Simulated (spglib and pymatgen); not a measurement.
The cell below is in an arbitrary setting: basis, origin, orientation and order of atoms are not standard.

```yaml
crystal:
  lattice:
    - [-3.60608, -0.19118, 11.23739]
    - [-2.31451, -5.30155, 2.88626]
    - [8.86077, 3.57126, -0.81500]
  atoms:
    - { symbol: Pd, position: [0.58831, 0.93361, 0.94794] }
    - { symbol: Pd, position: [0.08831, 0.20463, 0.21896] }
    - { symbol: Pd, position: [0.58831, 0.04743, 0.44794] }
    - { symbol: Pd, position: [0.08831, 0.31845, 0.71896] }
    - { symbol: Y, position: [0.58831, 0.48417, 0.30312] }
    - { symbol: Y, position: [0.08831, 0.04483, 0.86378] }
    - { symbol: Y, position: [0.77531, 0.33619, 0.65796] }
    - { symbol: Y, position: [0.40131, 0.71019, 0.65796] }
    - { symbol: Y, position: [0.77531, 0.69089, 0.15796] }
    - { symbol: Y, position: [0.90131, 0.91587, 0.00894] }
    - { symbol: Y, position: [0.27531, 0.18717, 0.50894] }
    - { symbol: Y, position: [0.58831, 0.20723, 0.80312] }
    - { symbol: Y, position: [0.08831, 0.76789, 0.36378] }
    - { symbol: Y, position: [0.27531, 0.54187, 0.00894] }
    - { symbol: Y, position: [0.90131, 0.56117, 0.50894] }
    - { symbol: Y, position: [0.40131, 0.06489, 0.15796] }
```

Reduce this cell to its standard setting and name the space group.

Orthorhombic, point group mmm, Pearson symbol oP16; the primitive cell holds 16 atoms. Sites, in one of the equivalent choices of origin:

Space group Pnma (No. 62); a = 7.0808 Å, b = 9.8755 Å, c = 6.4648 Å, α = 90.00°, β = 90.00°, γ = 90.00°

```tsv
atom	site	symmetry	x	y	z
Y	4c	.m.	0.0303	0.7500	0.1385
Y	8d	1	0.3245	0.0630	0.1774
Pd	4c	.m.	0.1145	0.2500	0.4431
```

Coordinates from mp-1207777 of the Materials Project (computed, not measured). (spglib and pymatgen; tolerance 0.01 Å.)
